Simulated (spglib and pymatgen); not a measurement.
Simulated powder pattern, Co Kα, λ = 1.79026 Å (kinematic, ideal powder, no thermal factors, no anomalous dispersion; the 14 strongest lines at most, above 1 %, up to 2θ = 90°):

```json
[
 {"2θ (°)": "19.59", "I/Imax (%)": "5.2"},
 {"2θ (°)": "33.52", "I/Imax (%)": "12"},
 {"2θ (°)": "38.13", "I/Imax (%)": "64"},
 {"2θ (°)": "39.12", "I/Imax (%)": "100"},
 {"2θ (°)": "48.14", "I/Imax (%)": "70"},
 {"2θ (°)": "52.97", "I/Imax (%)": "30"},
 {"2θ (°)": "56.28", "I/Imax (%)": "27"},
 {"2θ (°)": "63.00", "I/Imax (%)": "30"},
 {"2θ (°)": "70.44", "I/Imax (%)": "23"},
 {"2θ (°)": "71.77", "I/Imax (%)": "12"},
 {"2θ (°)": "77.14", "I/Imax (%)": "22"},
 {"2θ (°)": "83.03", "I/Imax (%)": "7.1"},
 {"2θ (°)": "83.65", "I/Imax (%)": "23"},
 {"2θ (°)": "85.75", "I/Imax (%)": "6.7"}
]
```

Q: Pick the candidate that matches the pattern.
A) SrZnIn3, I4mm (No. 107), a = b = 4.6288 Å, c = 12.1208 Å, α = β = γ = 90.00°
B) ZnGeP2, I-42d (No. 122), a = b = 5.4425 Å, c = 10.7295 Å, α = β = γ = 90.00°
C) Sr(ZnSb)2, P-3m1 (No. 164), a = b = 4.5129 Å, c = 7.7399 Å, α = β = 90.00°, γ = 120.00°
D) Sr(ZnGe)2, I4/mmm (No. 139), a = b = 4.3899 Å, c = 10.5250 Å, α = β = γ = 90.00°

A: D, Sr(ZnGe)2, I4/mmm (No. 139), a = b = 4.3899 Å, c = 10.5250 Å, α = β = γ = 90.00°

Other candidates: SrZnIn3, DFT-relaxed, Materials Project mp-1217777; Sr(ZnSb)2, DFT-relaxed, Materials Project mp-7431; ZnGeP2, DFT-relaxed, Materials Project mp-4524.

Coordinates from mp-7363 of the Materials Project (computed, not measured). Analysis: spglib and pymatgen, 0.01 Å.
